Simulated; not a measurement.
p-xylylene (C₈H₈), singlet, at a GFN2-xTB geometry; PBE0/STO-3G.

The program was given this input:
Input for the program:
```yaml
crystal:
  periodic: [false, false, false]
  atoms:
    - {symbol: C, position_ang: [-2.78045275, 0.04305073, -0.02230779]}
    - {symbol: C, position_ang: [-1.43446936, 0.02221040, -0.01150886]}
    - {symbol: C, position_ang: [-0.69142123, -1.12919981, 0.45459980]}
    - {symbol: C, position_ang: [0.64875149, -1.14995017, 0.46535211]}
    - {symbol: C, position_ang: [1.43446936, -0.02221040, 0.01150886]}
    - {symbol: C, position_ang: [2.78045275, -0.04305073, 0.02230779]}
    - {symbol: C, position_ang: [0.69142123, 1.12919981, -0.45459980]}
    - {symbol: C, position_ang: [-0.64875149, 1.14995017, -0.46535211]}
    - {symbol: H, position_ang: [-3.36033028, -0.79828724, 0.31628819]}
    - {symbol: H, position_ang: [-3.32850064, 0.90185278, -0.36995321]}
    - {symbol: H, position_ang: [-1.26177444, -1.98121579, 0.79752308]}
    - {symbol: H, position_ang: [1.18688088, -2.01912919, 0.81716883]}
    - {symbol: H, position_ang: [3.36033028, 0.79828724, -0.31628819]}
    - {symbol: H, position_ang: [3.32850064, -0.90185278, 0.36995321]}
    - {symbol: H, position_ang: [1.26177444, 1.98121579, -0.79752308]}
    - {symbol: H, position_ang: [-1.18688088, 2.01912919, -0.81716883]}
basis:
  gaussian:
    orbitals: STO-3G
hamiltonian:
  xc: pbe0
```

It wrote (shortened):

```
Functional definition: PBE0
686 factors; integrals over basis functions are off by at most 3.4e-5 eV
mean field evaluation 1: about -8312.4822 eV, gradient 7.7e0 eV
mean field evaluation 2: about -8312.5076 eV, gradient 8.2e0 eV
mean field evaluation 4: about -8312.6991 eV, gradient 3.8e-1 eV
mean field evaluation 8: about -8312.5819 eV, gradient 1.1e-2 eV
mean field -8312.58187488 eV, -305.4817494314 hartree, gradient 4.2e-6 eV, S^2 0.000000; 0 other end points of the search recorded, 0 dependent functions left out
reference -8312.58189680 eV, -305.4817502369 hartree; 28, 28 occupied and 20, 20 virtual orbitals, 686 factors
Total energy: -8312.58189680 eV, -305.4817502369 hartree
```
